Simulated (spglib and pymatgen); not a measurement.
Simulated powder pattern, Cu Kα1, λ = 1.54056 Å (kinematic, ideal powder, no thermal factors, no anomalous dispersion; the 14 strongest lines at most, above 1 %, up to 2θ = 90°):

```json
[
 {"2θ (°)": "25.04", "I/Imax (%)": "40"},
 {"2θ (°)": "28.40", "I/Imax (%)": "35"},
 {"2θ (°)": "36.83", "I/Imax (%)": "100"},
 {"2θ (°)": "44.10", "I/Imax (%)": "45"},
 {"2θ (°)": "48.05", "I/Imax (%)": "8.1"},
 {"2θ (°)": "51.38", "I/Imax (%)": "5.6"},
 {"2θ (°)": "53.29", "I/Imax (%)": "5.9"},
 {"2θ (°)": "54.71", "I/Imax (%)": "7.9"},
 {"2θ (°)": "58.77", "I/Imax (%)": "25"},
 {"2θ (°)": "61.07", "I/Imax (%)": "6.5"},
 {"2θ (°)": "71.59", "I/Imax (%)": "4.9"},
 {"2θ (°)": "72.79", "I/Imax (%)": "20"},
 {"2θ (°)": "76.31", "I/Imax (%)": "23"},
 {"2θ (°)": "81.13", "I/Imax (%)": "7.5"}
]
```

### Question
Pick the candidate that matches the pattern.
A. LiGdSe2, I4₁/amd, origin choice 1 (No. 141), a = b = 5.7564 Å, c = 11.6072 Å, α = β = γ = 90.00°
B. GdAgSe2, P-3m1 (No. 164), a = b = 4.1033 Å, c = 6.7057 Å, α = β = 90.00°, γ = 120.00°
C. AgAsSe, Pnma (No. 62), a = 12.5287 Å, b = 4.0564 Å, c = 6.2661 Å, α = β = γ = 90.00°
D. Yb11(Gd2Se11)2, C2/m (No. 12), a = 42.9903 Å, b = 4.1992 Å, c = 11.7353 Å, α = γ = 90.00°, β = 94.37°

### Answer
B, GdAgSe2, P-3m1 (No. 164), a = b = 4.1033 Å, c = 6.7057 Å, α = β = 90.00°, γ = 120.00°

Other candidates: Yb11(Gd2Se11)2, DFT-relaxed, Materials Project mp-1197291; AgAsSe, DFT-relaxed, Materials Project mp-985442; LiGdSe2, DFT-relaxed, Materials Project mp-37680.

Coordinates from mp-1097028 of the Materials Project (computed, not measured). Analysis: spglib and pymatgen, 0.01 Å.
